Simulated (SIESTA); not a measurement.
Band structure of TiPd (P1, 2 atoms in the cell).

```
TiPd
1.0
    3.17580     0.00000     0.00000
    0.00000     3.17580     0.00000
    0.00000     0.00000     3.17580
Ti Pd
1 1
Direct
  0.51086   0.50389   0.50314
  0.98914   0.99611   0.99686
```

Method: SIESTA 5.4.2 with LDA PW92, numerical atomic orbitals TZP, PseudoDojo LDA standard norm-conserving potentials (rewritten from UPF to PSML).

Settings: XC.functional = LDA; XC.authors = PW92; potentials = PseudoDojo LDA standard; PAO.BasisSize = TZP; PAO.EnergyShift = 0.01 Ry; MeshCutoff = 300 Ry; kgrid.MonkhorstPack = 9 9 9; OccupationFunction = MP; OccupationMPOrder = 0; ElectronicTemperature = 580.23 K; MaxSCFIterations = 150; SCF.Mixer.Method = Pulay; SCF.Mixer.Weight = 0.1; SCF.Mixer.History = 8.

The starting cell comes from a database of computed structures (which also holds hypothetical and non-ambient phases and stackings), without a prior relaxation at this level. Its atoms were displaced at random from the sites of space group no. 221. Spin polarisation is off. Values carry the incompleteness of an atom-centred basis.

Levels in eV from the Fermi level, bands 12 to 17:
```
point     12     13     14     15     16    17
-----  -----  -----  -----  -----  -----  ----
Γ      -3.14  -3.12  -3.12   0.35   0.37  2.05
X      -3.42  -3.41  -2.75  -0.85  -0.64  0.35
M      -4.04  -2.03  -0.82   0.50   0.57  0.87
R      -1.99  -1.99  -1.69  -1.69  -1.69  2.24
```

Bands cross the Fermi level along this path, so the cell is metallic at this level.

Higher empty bands are left out: an atom-centred basis made for the valence describes them poorly.
